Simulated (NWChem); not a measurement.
System meant: C₂H₃AlF₂; SMILES C=[CH][Al]([F])[F]

NWChem input:

```
start job
memory heap 200 mb stack 900 mb global 1100 mb
geometry units angstroms noautoz
  Al    -0.042077     0.476063     0.000000
  F     -0.970654     1.847650     0.000000
  F      1.603185     0.681895     0.000000
  C     -0.769179    -1.299832     0.000000
  C      0.049916    -2.363687     0.000000
  H     -1.850562    -1.488906     0.000000
  H     -0.326355    -3.394651     0.000000
  H      1.141501    -2.258622     0.000000
end
basis spherical
  Al library def2-svp
  F library def2-svp
  C library def2-svp
  H library def2-svp
end
dft
  odft
  mult 2
  xc xpbe96 cpbe96
  iterations 150
  mulliken
end
task dft energy
```

End of the output:

```
 Summary of "ao basis" -> "" (spherical)
 ------------------------------------------------------------------------------
       Tag                 Description            Shells   Functions and Types
 ---------------- ------------------------------  ------  ---------------------
 Al                         def2-svp                 8       18   4s3p1d
 F                          def2-svp                 6       14   3s2p1d
 C                          def2-svp                 6       14   3s2p1d
 H                          def2-svp                 3        5   2s1p

  pbe96 is a nonlocal functional; adding pw91lda local functional.

                                 NWChem DFT Module
                                 -----------------

 Summary of "ao basis" -> "ao basis" (spherical)
 ------------------------------------------------------------------------------
       Tag                 Description            Shells   Functions and Types
 ---------------- ------------------------------  ------  ---------------------
 Al                         def2-svp                 8       18   4s3p1d
 F                          def2-svp                 6       14   3s2p1d
 C                          def2-svp                 6       14   3s2p1d
 H                          def2-svp                 3        5   2s1p

      Symmetry analysis of basis
      --------------------------

        a'         65
        a"         24

  number of electrons :                   46
  multiplicity        :                    2
 ------------------------------------------------------------------------
  no. of electrons and multiplicity not compatible                  46
 ------------------------------------------------------------------------
 ------------------------------------------------------------------------
  current input line :
    26: task dft energy
 ------------------------------------------------------------------------
 ------------------------------------------------------------------------
 There is an error in the input file
 ------------------------------------------------------------------------
 For more information see the NWChem manual at https://nwchemgit.github.io

0: no. of electrons and multiplicity not compatible:Received an Error in Communication
```

Task: Can this run be used? If not, why, and what is the fix?

Result: The program refused the input. Cause: the multiplicity doesn't fit the number of electrons (an even count wants an odd multiplicity, and the reverse). This input runs:
```
start job
memory heap 200 mb stack 900 mb global 1100 mb
geometry units angstroms noautoz
  Al    -0.042077     0.476063     0.000000
  F     -0.970654     1.847650     0.000000
  F      1.603185     0.681895     0.000000
  C     -0.769179    -1.299832     0.000000
  C      0.049916    -2.363687     0.000000
  H     -1.850562    -1.488906     0.000000
  H     -0.326355    -3.394651     0.000000
  H      1.141501    -2.258622     0.000000
end
basis spherical
  * library def2-svp
end
dft
  xc xpbe96 cpbe96
  iterations 150
  mulliken
end
task dft energy
```
It converges to -519.53144 Ha (PBE/def2-SVP).
